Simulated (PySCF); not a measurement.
Gas-phase reaction: 3 SiH2F ⇌ SiHF + 2 F + Si2H5

Computed with PySCF and rigid-rotor harmonic-oscillator thermochemistry at 1 bar. † marks an energy on the PBE0/def2-TZVP geometry and frequencies; other levels use their own. MP2 and CCSD(T) freeze the core. 6-31G* has spherical d functions here. Open shells (unrestricted): SiH2F (multiplicity 2), F (multiplicity 2, electronic degeneracy 6), Si2H5 (multiplicity 2); the rest are closed-shell singlets. Spin-orbit splitting is ignored; it lowers the true energy and changes the entropy of F. B3LYP is the form with VWN-RPA correlation. SiH2F, SiHF, Si2H5: computed as isolated molecules; such fragments, hydroxides, amides, oligomers or adducts are transient or little studied in the gas. MP2 isn't extrapolated to the basis-set limit; its ΔH°(298 K) is 750.2 kJ in def2-SVP and 830.0 kJ in def2-TZVPP. CCSD(T) isn't extrapolated to the basis-set limit; its ΔH°(298 K) is 672.0 kJ in def2-SVP and 746.4 kJ in def2-TZVPP. The harmonic model lacks anharmonicity and excited electronic states, which grow with temperature; levels with a mode under 35 cm⁻¹ are left out. Internal rotation in Si2H5 is treated as a harmonic vibration of one conformer, which makes the entropy rough.

```json
[
 {"level": "B3LYP/6-31G*", "ΔE electronic, kJ": "745", "ΔH°(298 K), kJ": "739", "ΔS°(298 K), J/K": "102", "ΔG°(1600 K), kJ": "551"},
 {"level": "CCSD(T)/def2-SVP†", "ΔE electronic, kJ": "678", "ΔH°(298 K), kJ": "672", "ΔS°(298 K), J/K": "102", "ΔG°(1600 K), kJ": "484"},
 {"level": "MP2/def2-TZVPP†", "ΔE electronic, kJ": "836", "ΔH°(298 K), kJ": "830", "ΔS°(298 K), J/K": "102", "ΔG°(1600 K), kJ": "642"},
 {"level": "r2SCAN/def2-TZVP†", "ΔE electronic, kJ": "809", "ΔH°(298 K), kJ": "802", "ΔS°(298 K), J/K": "102", "ΔG°(1600 K), kJ": "614"},
 {"level": "ωB97M-V/def2-TZVP†", "ΔE electronic, kJ": "758", "ΔH°(298 K), kJ": "751", "ΔS°(298 K), J/K": "102", "ΔG°(1600 K), kJ": "564"},
 {"level": "ωB97X-V/def2-TZVP†", "ΔE electronic, kJ": "769", "ΔH°(298 K), kJ": "762", "ΔS°(298 K), J/K": "102", "ΔG°(1600 K), kJ": "574"}
]
```
ΔH° is lowest at CCSD(T)/def2-SVP† and highest at MP2/def2-TZVPP†. No reference value is set beside these.
